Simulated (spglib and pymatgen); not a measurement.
## K3NaBe2F8 structure problem

Space group P-3m1 (No. 164); a = 5.6762 Å, b = 5.6762 Å, c = 7.3639 Å, α = 90.00°, β = 90.00°, γ = 120.00°

| atom | site | symmetry | x | y | z |
|---|---|---|---|---|---|
| K | 2d | 3m. | 0.6667 | 0.3333 | 0.3231 |
| K | 1a | -3m. | 0.0000 | 0.0000 | 0.0000 |
| Na | 1b | -3m. | 0.0000 | 0.0000 | 0.5000 |
| Be | 2d | 3m. | 0.3333 | 0.6667 | 0.2312 |
| F | 2d | 3m. | 0.3333 | 0.6667 | 0.0246 |
| F | 6i | .m. | 0.1836 | 0.3671 | 0.3104 |

Task: With the formal charges K +1, Na +1, Be +2, F -1, give the electrostatic site potentials and the Ewald energy per formula unit.

Result: Ewald energy -120.91 eV per K3NaBe2F8 (-11666 kJ/mol). Potentials: K (2d) -8.86 V, K (1a) -8.94 V, Na (1b) -11.88 V, Be (2d) -25.64 V, F (2d) 12.32 V, F (6i) 12.68 V (zero of potential: the cell average). This is the point-charge term alone, without repulsion, polarisation or covalency.

The structure is the DFT-relaxed one (GGA, GGA+U or r2SCAN) of Materials Project entry mp-1211627. (spglib and pymatgen; tolerance 0.01 Å.)
